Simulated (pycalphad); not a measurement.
Source of the numbers: pycalphad with the COST 507 light-alloy database (1999); pressure 1 atm. The data set is of 1999 and partly superseded. Phase fractions are per mole of atoms. Diffusion is slow at the low end, where real alloys seldom reach equilibrium.

Task: Give the equilibrium state of Ti-43Mo (at.%) at 2002 °C.

Result: 
```
T = 2275.00 K, P = 101325 Pa, N = 1 mol of atoms
G = -157580 J/mol, H = 69563 J/mol, S = 99.84 J/(mol K)  (SER reference)
chemical potentials (J/mol): Ti -162070, Mo -151629
phase             fraction      x(Ti)      x(Mo)
BCC_A2              0.8455     0.5501     0.4499
LIQUID              0.1545     0.6787     0.3213
```

Task: Give the equilibrium state of Ti-43Mo (at.%) at 277 °C.

Result: bcc, fraction 0.725, with 59.3 Mo at.%; hcp, fraction 0.275, with 0.07 Mo at.%.

BCC_A2 is bcc.
